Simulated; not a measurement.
Potential energy curve for B2, triplet.

Computed with: ROHF/cc-pVDZ; ROMP2 = MP2 on ROHF/cc-pVDZ, frozen core; ROCCSD = CCSD on ROHF/cc-pVDZ, frozen core run with an electronic-structure code; ROCCSD(T) = unnamed code with CCSD(T) on ROHF/cc-pVDZ, frozen core; CASSCF(6,8)/cc-pVDZ; MRCISD+Q = FIC MRCISD+Q on CASSCF(6,8)/cc-pVDZ, frozen core; NEVPT2 = SC NEVPT2 on CASSCF(6,8)/cc-pVDZ, frozen core; NEVPT4(SD) = FIC NEVPT4(SD) on CASSCF(6,8)/cc-pVDZ, frozen core; UKS-PBE0 = unnamed code with unrestricted PBE0/cc-pVDZ; UKS-B3LYP = unrestricted B3LYP/cc-pVDZ run with an electronic-structure code; UKS-PBE = unrestricted PBE/cc-pVDZ run with an electronic-structure code; FCI = full CI/cc-pVDZ, frozen core.

All curves are set to zero at 1.61 Å and compared with full CI in the same basis at 1.61, 1.66, 1.73, 1.79, 1.88 Å.

Q: Order the methods by the spread of their error (largest minus smallest) over these points.

A: MRCISD+Q has the smallest spread and ROCCSD(T) the largest. In order (kJ/mol): MRCISD+Q 0.07, NEVPT4(SD) 0.11, NEVPT2 0.45, CASSCF(6,8) 1.61, UKS-PBE 8.77, UKS-B3LYP 16.35, UKS-PBE0 19.30, ROHF 44.62, ROCCSD 61.02, ROMP2 61.07, ROCCSD(T) 61.71.

Errors against full CI at some of the points (kJ/mol):

```csv
method,1.88 Å
MRCISD+Q,-0.1
NEVPT4(SD),-0.1
NEVPT2,-0.5
"CASSCF(6,8)",1.6
UKS-PBE,8.8
UKS-B3LYP,-6.6
UKS-PBE0,15.8
ROHF,-44.6
ROCCSD,-61.0
ROMP2,-61.1
ROCCSD(T),-61.7
```

The scan ran from 1.22 to 6.57 Å; beyond the distances shown full CI changes its symmetry label. The T1 diagnostic of CCSD on the restricted reference of ROMP2, ROCCSD, ROCCSD(T) exceeds 0.045 at 1.53 to 1.88 Å. At the minimum ROCCSD, ROCCSD(T) lies far from FCI: another state is possible. The unrestricted solution behind UKS-PBE0 changes between 1.79 and 1.88 Å, which can leave a kink. The unrestricted determinant behind UKS-PBE0 is spin-contaminated at 1.22 to 1.79 Å (<S²> up to 2.9, against 2.00 for a pure triplet). The unrestricted determinant behind UKS-B3LYP is spin-contaminated at 1.22 to 1.73 Å (<S²> up to 2.8, against 2.00 for a pure triplet). The unrestricted determinant behind UKS-PBE is spin-contaminated at 1.22 to 1.79 Å (<S²> up to 2.8, against 2.00 for a pure triplet). Also computed but left out beside FCI, since their determinant holds another spin at the minimum (<S²> over 0.7 above the pure value): UHF, UMP2, UCCSD, UCCSD(T), UHF/3-21G, UMP2/3-21G.
